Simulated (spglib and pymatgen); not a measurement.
Film: SmNiSb2, P4/nmm, origin choice 1 (No. 129), a = b = 4.3707 Å, c = 9.6271 Å, α = β = γ = 90.00°.

Substrate: Ge, Fd-3m, origin choice 1 (No. 227), a = b = c = 5.6749 Å, α = β = γ = 90.00°; face (001).

Question: How well do low-index faces of SmNiSb2 match Ge (001)? Give a small common cell within about 3 % in length and 1 % in angle.

Answer: Several could match; the one computed here: lattice matching after Zur and McGill, cells up to 250 Å², about 3 % in length and 1 % in angle, strain as put on the film; geometry alone, chemistry at the interface ignored.

| film face | film meshes | substrate meshes | area (Å²) | side 1 (Å) | side 2 (Å) | angle (°) | strain 1 (%) | strain 2 (%) |
|---|---|---|---|---|---|---|---|---|
| (001) | 4 | 5 | 80.5 | 8.97 | 8.97 | 90.0 | +2.6 | +2.6 |
| (100) | none | – | – | – | – | – | – | – |
| (110) | 4 | 15 | 241.5 | 12.69 | 20.06 | 71.6 | +2.6 | -0.8 |
| (101) | 5 | 14 | 225.4 | 11.35 | 20.06 | 81.9 | -0.8 | -1.8 |

Ge: The structure is the DFT-relaxed one (GGA, GGA+U or r2SCAN) of Materials Project entry mp-32.

Coordinates from mp-1079250 of the Materials Project (computed, not measured). Analysis: spglib and pymatgen, 0.01 Å.
